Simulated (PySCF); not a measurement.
Gas-phase reaction: GaI3 + 2 OH ⇌ GaI + 2 HOI

Method: PySCF energies plus ideal-gas RRHO corrections (1 bar). † marks an energy on the PBE0/def2-TZVP geometry and frequencies; other levels use their own. MP2 freezes the core. Open shells (unrestricted): OH (multiplicity 2, electronic degeneracy 4); the rest are closed-shell singlets. Spin-orbit splitting is ignored; it lowers the true energy and changes the entropy of OH. I: scalar-relativistic def2 core potential, no spin-orbit coupling. Ga: all electrons, no relativistic terms. MP2 isn't extrapolated to the basis-set limit; its ΔH°(298 K) is 71.2 kJ in def2-SVP and 17.2 kJ in def2-TZVPP. The harmonic model lacks anharmonicity and excited electronic states, which grow with temperature; levels with a mode under 35 cm⁻¹ are left out. Soft modes under 120 cm⁻¹ make the harmonic entropy rough for GaI3.

ΔH° and ΔS° at 298 K: M06-2X/def2-TZVP† 18 kJ, 16 J/K; MP2/def2-SVP† 71 kJ, 16 J/K; MP2/def2-TZVPP† 17 kJ, 16 J/K; PBE/def2-TZVP† -65 kJ, 16 J/K; PBE0/def2-QZVP† 0 kJ, 16 J/K; PBE0/def2-TZVP 9 kJ, 16 J/K.

Task: With the heat capacities included, give log10 K (1 bar) at 500, 600, 1600, 1800, 2000 K from M06-2X/def2-TZVP†, MP2/def2-SVP†, MP2/def2-TZVPP†, PBE/def2-TZVP†, PBE0/def2-QZVP†, PBE0/def2-TZVP.

Result: 
```tsv
T (K)	M06-2X/def2-TZVP†	MP2/def2-SVP†	MP2/def2-TZVPP†	PBE/def2-TZVP†	PBE0/def2-QZVP†	PBE0/def2-TZVP
500	-1.2	-6.8	-1.1	7.5	0.7	-0.3
600	-0.9	-5.6	-0.9	6.3	0.6	-0.2
1600	-0.5	-2.2	-0.4	2.2	0.1	-0.2
1800	-0.4	-2.0	-0.4	2.0	0.1	-0.2
2000	-0.4	-1.8	-0.4	1.7	0.0	-0.2
```
